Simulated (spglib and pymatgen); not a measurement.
Consider the following.

```
CELL_PARAMETERS angstrom
      1.91350     1.10476    10.07487
     -1.91350     1.10476    10.07487
      0.00000    -2.20951    10.07487
ATOMIC_POSITIONS crystal
  Tb 0.87904 0.87904 0.87904
  Tb 0.12096 0.12096 0.12096
  Br 0.60849 0.60849 0.60849
  Br 0.39151 0.39151 0.39151
```

Task: Find the space group, the conventional cell and the occupied Wyckoff positions.

Result: Trigonal, point group -3m, Pearson symbol hR4; the primitive cell holds 4 atoms. Sites, in one of the equivalent choices of origin:

Space group R-3m, hexagonal axes (No. 166); a = b = 3.827 Å, c = 30.225 Å, α = β = 90.00°, γ = 120.00°

| atom | site | symmetry | x | y | z |
|---|---|---|---|---|---|
| Tb | 6c | 3m | 0.0000 | 0.0000 | 0.1210 |
| Br | 6c | 3m | 0.0000 | 0.0000 | 0.3915 |

Structure: Materials Project mp-27924, relaxed with DFT. By spglib and pymatgen, symprec 0.01 Å.
